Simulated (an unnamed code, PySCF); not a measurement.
Isomers of C5H8: 1 is C1CCC=C1, 2 is C=CC(=C)C; one conformer of each (the lowest of an xTB search), B3LYP-D3(BJ)/def2-TZVP minima.
Isomer 1 (charge 0, multiplicity 1, Z-matrix in Å and degrees):
```
C
H 1 1.0896
H 1 1.0913 2 107.35
C 1 1.5472 2 112.74 3 -120.34
H 4 1.0925 1 112.42 2 95.23
H 4 1.0964 5 106.37 1 122.71
C 4 1.5075 5 112.93 6 121.18
C 7 1.3289 4 112.10 5 134.10
H 7 1.0824 8 125.00 4 -177.58
H 8 1.0824 7 125.00 9 0.00
C 8 1.5075 10 122.86 7 177.33
H 11 1.0925 8 112.93 10 48.26
H 11 1.0964 12 106.37 8 121.18
```
Isomer 2 (charge 0, multiplicity 1):
| atom | x (Å) | y (Å) | z (Å) |
|---|---|---|---|
| C | 1.9831 | 0.0290 | 0.2395 |
| C | 0.8569 | -0.6672 | 0.4006 |
| C | -0.4866 | -0.2210 | 0.0347 |
| C | -1.5351 | -1.0229 | 0.2524 |
| C | -0.6503 | 1.1397 | -0.5812 |
| H | 2.9394 | -0.3780 | 0.5391 |
| H | 1.9920 | 1.0211 | -0.1930 |
| H | 0.9127 | -1.6584 | 0.8408 |
| H | -1.4106 | -2.0027 | 0.6967 |
| H | -2.5428 | -0.7246 | -0.0060 |
| H | -0.0795 | 1.2207 | -1.5096 |
| H | -1.6965 | 1.3442 | -0.8036 |
| H | -0.2828 | 1.9202 | 0.0897 |

No zero-point or thermal terms.

Rows in STO-3G carry no dispersion term and start afresh at each structure.

Programs: unnamed code; PySCF for STO-3G rows, the dispersion terms. Values without a source in brackets are computed.

Task: One of these levels gives 0.488 eV for the electronic energy of isomer 2 less that of isomer 1. Which?
A) PBE-D3(BJ)/def2-TZVPP
B) revPBE-D3(BJ)/def2-TZVPP
C) HF/STO-3G
D) BLYP/def2-TZVPP

Result: A, PBE-D3(BJ)/def2-TZVPP. The others give 1.920 (HF/STO-3G), 0.193 (BLYP/def2-TZVPP), 0.442 (revPBE-D3(BJ)/def2-TZVPP)
